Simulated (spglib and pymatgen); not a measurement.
Hf₄CoP: a form to analyse

Space group P4/mcc (No. 124); a = b = 6.3567 Å, c = 5.3344 Å, α = β = γ = 90.00°

```tsv
atom	site	symmetry	x	y	z
Hf	8m	m..	0.1571	0.3310	0.0000
Co	2a	422	0.0000	0.0000	0.2500
P	2c	422	0.5000	0.5000	0.2500
```

Task: Which reflections appear in the electron diffraction pattern down [111]?

Result: one of each Friedel pair, out to 0.89 1/Å (kinematic intensities, thin crystal, no double diffraction; above 0.5 % of the strongest):

```json
[
 {"hkl": "2 -1 -1", "g (1/Å)": "0.399", "d (Å)": "2.509", "I (%)": "100"},
 {"hkl": "1 -2 1", "g (1/Å)": "0.399", "d (Å)": "2.509", "I (%)": "100"},
 {"hkl": "1 1 -2", "g (1/Å)": "0.436", "d (Å)": "2.294", "I (%)": "38"},
 {"hkl": "2 -2 0", "g (1/Å)": "0.445", "d (Å)": "2.247", "I (%)": "28"},
 {"hkl": "2 0 -2", "g (1/Å)": "0.489", "d (Å)": "2.043", "I (%)": "60"},
 {"hkl": "0 2 -2", "g (1/Å)": "0.489", "d (Å)": "2.043", "I (%)": "60"},
 {"hkl": "3 -1 -2", "g (1/Å)": "0.623", "d (Å)": "1.605", "I (%)": "7.4"},
 {"hkl": "1 -3 2", "g (1/Å)": "0.623", "d (Å)": "1.605", "I (%)": "7.4"},
 {"hkl": "2 1 -3", "g (1/Å)": "0.663", "d (Å)": "1.508", "I (%)": "43"},
 {"hkl": "1 2 -3", "g (1/Å)": "0.663", "d (Å)": "1.508", "I (%)": "43"},
 {"hkl": "3 -3 0", "g (1/Å)": "0.667", "d (Å)": "1.498", "I (%)": "44"},
 {"hkl": "4 -1 -3", "g (1/Å)": "0.858", "d (Å)": "1.165", "I (%)": "21"},
 {"hkl": "1 -4 3", "g (1/Å)": "0.858", "d (Å)": "1.165", "I (%)": "21"},
 {"hkl": "2 2 -4", "g (1/Å)": "0.872", "d (Å)": "1.147", "I (%)": "7.1"},
 {"hkl": "4 -4 0", "g (1/Å)": "0.890", "d (Å)": "1.124", "I (%)": "11"}
]
```

Structure: Materials Project mp-1103031, relaxed with DFT. By spglib and pymatgen, symprec 0.01 Å.
